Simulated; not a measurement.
Input (B3LYP-D3(BJ)/def2-TZVP):

Input for the program:
```yaml
crystal:
  periodic: [false, false, false]
  atoms:
    - {symbol: Cl, position_ang: [-0.54221995, -1.76617131, 0.01326095]}
    - {symbol: Ge, position_ang: [0.51640954, 0.00111244, -0.00070279]}
    - {symbol: Cl, position_ang: [-0.54985823, 1.76381879, -0.01177471]}
    - {symbol: H, position_ang: [2.04022379, 0.00439500, -0.00277659]}
basis:
  gaussian:
    orbitals: def2-TZVP
hamiltonian:
  xc: b3lyp
  dispersion: d3bj
total_charge: 1
phonons: {temperatures: {t_min: 298.15, t_max: 298.15, t_step: 100}}
```

Output:

```
WARN dft: RAYON_NUM_THREADS=1 ignored (pool sized by the plan → 1); use --threads N
Functional definition: B3LYP
integrals: 0.06 GiB planned
959 factors; their error is unknown
mean field: 0.52 GiB planned
mean field evaluation 1: about -81572.3018 eV, gradient 4.0e1 eV
mean field evaluation 2: about -81567.3226 eV, gradient 6.3e1 eV
mean field evaluation 4: about -81575.4848 eV, gradient 1.8e0 eV
mean field evaluation 8: about -81575.4899 eV, gradient 2.2e-2 eV
mean field evaluation 16: about -81575.7616 eV, gradient 4.1e-5 eV
mean field -81575.76163267 eV, -2997.8539459634 hartree, gradient 1.6e-5 eV, S^2 0.000000; 0 other end points of the search recorded, 0 dependent functions left out
the calculation of the forces begins
reference -81575.76186008 eV, -2997.8539543208 hartree; 33, 33 occupied and 95, 95 virtual orbitals, 959 factors
these checks for a lower state are left out or cut short: stability, starts, cluster_reference, orbital_swaps, neighbouring_geometries, increment
integrals: 0.06 GiB planned
959 factors; their error is unknown
mean field: 0.52 GiB planned
mean field -81575.76149407 eV, -2997.8539408700 hartree, gradient 1.5e-6 eV, S^2 0.000000; 0 other end points of the search recorded, 0 dependent functions left out
the calculation of the forces begins
reference -81575.76172142 eV, -2997.8539492248 hartree; 33, 33 occupied and 95, 95 virtual orbitals, 959 factors
these checks for a lower state are left out or cut short: stability, starts, cluster_reference, orbital_swaps, neighbouring_geometries, increment
integrals: 0.06 GiB planned
959 factors; their error is unknown
mean field: 0.52 GiB planned
mean field -81575.76166642 eV, -2997.8539472036 hartree, gradient 2.0e-6 eV, S^2 0.000000; 0 other end points of the search recorded, 0 dependent functions left out
the calculation of the forces begins
reference -81575.76189390 eV, -2997.8539555635 hartree; 33, 33 occupied and 95, 95 virtual orbitals, 959 factors
these checks for a lower state are left out or cut short: stability, starts, cluster_reference, orbital_swaps, neighbouring_geometries, increment
integrals: 0.06 GiB planned
959 factors; their error is unknown
mean field: 0.52 GiB planned
mean field evaluation 32: about -81575.4915 eV, gradient 1.5e-1 eV
mean field -81575.76160745 eV, -2997.8539450365 hartree, gradient 1.1e-6 eV, S^2 0.000000; 0 other end points of the search recorded, 0 dependent functions left out
the calculation of the forces begins
reference -81575.76183484 eV, -2997.8539533931 hartree; 33, 33 occupied and 95, 95 virtual orbitals, 959 factors
these checks for a lower state are left out or cut short: stability, starts, cluster_reference, orbital_swaps, neighbouring_geometries, increment
integrals: 0.06 GiB planned
959 factors; their error is unknown
mean field: 0.52 GiB planned
mean field -81575.76163566 eV, -2997.8539460732 hartree, gradient 1.2e-6 eV, S^2 0.000000; 0 other end points of the search recorded, 0 dependent functions left out
the calculation of the forces begins
reference -81575.76186309 eV, -2997.8539544313 hartree; 33, 33 occupied and 95, 95 virtual orbitals, 959 factors
these checks for a lower state are left out or cut short: stability, starts, cluster_reference, orbital_swaps, neighbouring_geometries, increment
integrals: 0.06 GiB planned
959 factors; their error is unknown
mean field: 0.52 GiB planned
mean field -81575.76156764 eV, -2997.8539435737 hartree, gradient 2.0e-6 eV, S^2 0.000000; 0 other end points of the search recorded, 0 dependent functions left out
the calculation of the forces begins
reference -81575.76179507 eV, -2997.8539519315 hartree; 33, 33 occupied and 95, 95 virtual orbitals, 959 factors
these checks for a lower state are left out or cut short: stability, starts, cluster_reference, orbital_swaps, neighbouring_geometries, increment
integrals: 0.06 GiB planned
959 factors; their error is unknown
mean field: 0.52 GiB planned
mean field -81575.76155429 eV, -2997.8539430831 hartree, gradient 2.0e-6 eV, S^2 0.000000; 0 other end points of the search recorded, 0 dependent functions left out
the calculation of the forces begins
reference -81575.76178170 eV, -2997.8539514400 hartree; 33, 33 occupied and 95, 95 virtual orbitals, 959 factors
these checks for a lower state are left out or cut short: stability, starts, cluster_reference, orbital_swaps, neighbouring_geometries, increment
integrals: 0.06 GiB planned
959 factors; their error is unknown
mean field: 0.52 GiB planned
mean field -81575.76162862 eV, -2997.8539458146 hartree, gradient 1.7e-6 eV, S^2 0.000000; 0 other end points of the search recorded, 0 dependent functions left out
the calculation of the forces begins
reference -81575.76185606 eV, -2997.8539541728 hartree; 33, 33 occupied and 95, 95 virtual orbitals, 959 factors
these checks for a lower state are left out or cut short: stability, starts, cluster_reference, orbital_swaps, neighbouring_geometries, increment
integrals: 0.06 GiB planned
959 factors; their error is unknown
mean field: 0.52 GiB planned
mean field evaluation 64: about -81575.4914 eV, gradient 1.4e-1 eV
mean field -81575.76159520 eV, -2997.8539445865 hartree, gradient 1.5e-6 eV, S^2 0.000000; 0 other end points of the search recorded, 0 dependent functions left out
the calculation of the forces begins
reference -81575.76182259 eV, -2997.8539529430 hartree; 33, 33 occupied and 95, 95 virtual orbitals, 959 factors
Total energy: -81575.96165581 eV, -2997.8612966781 hartree
Atom 0 at    -0.542220    -1.766171     0.013261 Å, force    -0.000419    -0.000032     0.000001 eV/Å
Atom 1 at     0.516410     0.001112    -0.000703 Å, force     0.000467     0.000001    -0.000001 eV/Å
Atom 2 at    -0.549858     1.763819    -0.011775 Å, force    -0.000419     0.000030     0.000000 eV/Å
Atom 3 at     2.040224     0.004395    -0.002777 Å, force     0.000371     0.000001    -0.000001 eV/Å
Dipole moment:     0.446628     0.000962    -0.000608 e Å
Vibrations: 153.02 447.82 471.95 529.21 674.21 2196.12 cm⁻¹, zero-point energy 0.277249 eV
```
